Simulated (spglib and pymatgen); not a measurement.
```cif
data_B4Ca4O16Y4
_chemical_formula_sum 'Ca4 Y4 B4 O16'
_space_group_name_H-M_alt 'P 1'
_space_group_IT_number 1
_cell_length_a 10.50486
_cell_length_b 3.64037
_cell_length_c 9.67118
_cell_angle_alpha 90.000
_cell_angle_beta 90.000
_cell_angle_gamma 90.000
loop_
_space_group_symop_operation_xyz
  'x, y, z'
loop_
_atom_site_label
_atom_site_type_symbol
_atom_site_fract_x
_atom_site_fract_y
_atom_site_fract_z
_atom_site_occupancy
Ca1 Ca 0.08242 0.25000 0.66910 1
Ca2 Ca 0.91758 0.75000 0.33090 1
Ca3 Ca 0.41758 0.75000 0.16910 1
Ca4 Ca 0.58242 0.25000 0.83090 1
Y1 Y 0.11142 0.25000 0.08874 1
Y2 Y 0.88858 0.75000 0.91126 1
Y3 Y 0.38858 0.75000 0.58874 1
Y4 Y 0.61142 0.25000 0.41126 1
B1 B 0.20119 0.25000 0.36828 1
B2 B 0.79881 0.75000 0.63172 1
B3 B 0.29881 0.75000 0.86828 1
B4 B 0.70119 0.25000 0.13172 1
O1 O 0.25172 0.25000 0.50034 1
O2 O 0.74828 0.75000 0.49966 1
O3 O 0.24828 0.75000 0.00034 1
O4 O 0.75172 0.25000 0.99966 1
O5 O 0.27706 0.25000 0.24947 1
O6 O 0.72294 0.75000 0.75053 1
O7 O 0.22294 0.75000 0.74947 1
O8 O 0.77706 0.25000 0.25053 1
O9 O 0.06816 0.25000 0.35071 1
O10 O 0.93184 0.75000 0.64929 1
O11 O 0.43184 0.75000 0.85071 1
O12 O 0.56816 0.25000 0.14929 1
O13 O 0.50634 0.25000 0.61482 1
O14 O 0.49366 0.75000 0.38518 1
O15 O 0.99366 0.75000 0.11482 1
O16 O 0.00634 0.25000 0.88518 1
```

### Question
Determine the space group and list the independent atoms.

### Answer
Orthorhombic, point group mmm, Pearson symbol oP28; the primitive cell holds 28 atoms. Sites, in one of the equivalent choices of origin:

Space group Pnma (No. 62); a = 10.505 Å, b = 3.640 Å, c = 9.671 Å, α = β = γ = 90.00°

```
atom  site  symmetry       x       y       z
----  ----  --------  ------  ------  ------
Ca      4c       .m.  0.0824  0.2500  0.6691
Y       4c       .m.  0.1114  0.2500  0.0887
B       4c       .m.  0.2012  0.2500  0.3683
O       4c       .m.  0.2483  0.7500  0.0003
O       4c       .m.  0.2771  0.2500  0.2495
O       4c       .m.  0.0682  0.2500  0.3507
O       4c       .m.  0.0063  0.2500  0.8852
```

Structure: Materials Project mp-1213894, relaxed with DFT. (spglib and pymatgen; tolerance 0.01 Å.)
